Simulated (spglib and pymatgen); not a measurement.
Data:

```xyz
8
Lattice="5.5182 0.0000 0.0000 -2.7591 4.7789 0.0000 0.0000 0.0000 4.3966" Properties=species:S:1:pos:R:3 pbc="T T T"
Re     0.0000     1.5715     1.0991
Re     2.7591     3.2074     3.2974
Re     4.1572     0.7857     3.2974
Re    -1.3981     3.9931     1.0991
Re     1.3981     3.9931     1.0991
Re     1.3609     0.7857     3.2974
Ru     0.0000     3.1859     3.2974
Ru     2.7591     1.5930     1.0991
```

Question: Find the space group, the conventional cell and the occupied Wyckoff positions.

Answer: Hexagonal, point group 6/mmm, Pearson symbol hP8; the primitive cell holds 8 atoms. Sites, in one of the equivalent choices of origin:

Space group P6₃/mmc (No. 194); a = 5.5182 Å, b = 5.5182 Å, c = 4.3966 Å, α = 90.00°, β = 90.00°, γ = 120.00°

```
atom  site  symmetry       x       y       z
----  ----  --------  ------  ------  ------
Re      6h       mm2  0.1644  0.3288  0.2500
Ru      2d      -6m2  0.6667  0.3333  0.2500
```

Coordinates from mp-974625 of the Materials Project (computed, not measured). Worked out with spglib and pymatgen to 0.01 Å.
